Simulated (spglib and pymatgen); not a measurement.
KRb2ScF6 structure problem

Space group P2₁/c (No. 14); a = 6.3073 Å, b = 6.3691 Å, c = 10.9402 Å, α = γ = 90.00°, β = 125.09°

```json
[
 {"atom": "K", "site": "2d", "symmetry": "-1", "x": "0.5000", "y": "0.0000", "z": "0.5000"},
 {"atom": "Rb", "site": "4e", "symmetry": "1", "x": "0.2433", "y": "0.4664", "z": "0.2501"},
 {"atom": "Sc", "site": "2a", "symmetry": "-1", "x": "0.0000", "y": "0.0000", "z": "0.0000"},
 {"atom": "F", "site": "4e", "symmetry": "1", "x": "0.1406", "y": "0.2434", "z": "0.4601"},
 {"atom": "F", "site": "4e", "symmetry": "1", "x": "0.7759", "y": "0.1846", "z": "0.0325"},
 {"atom": "F", "site": "4e", "symmetry": "1", "x": "0.2880", "y": "0.0227", "z": "0.2198"}
]
```

Problem. Treat the ions as point charges K +1, Rb +1, Sc +3, F -1: what are the Madelung potentials and the lattice sum per formula unit?

Solution. Ewald energy -91.73 eV per KRb2ScF6 (-8850 kJ/mol). Potentials: K (2d) -10.89 V, Rb (4e) -9.00 V, Sc (2a) -28.90 V, F (4e at 0.141, 0.243, 0.460) 11.28 V, F (4e at 0.776, 0.185, 0.032) 11.31 V, F (4e at 0.288, 0.023, 0.220) 11.34 V (zero of potential: the cell average). This is the point-charge term alone, without repulsion, polarisation or covalency.

Coordinates from mp-6500 of the Materials Project (computed, not measured). Worked out with spglib and pymatgen to 0.01 Å.
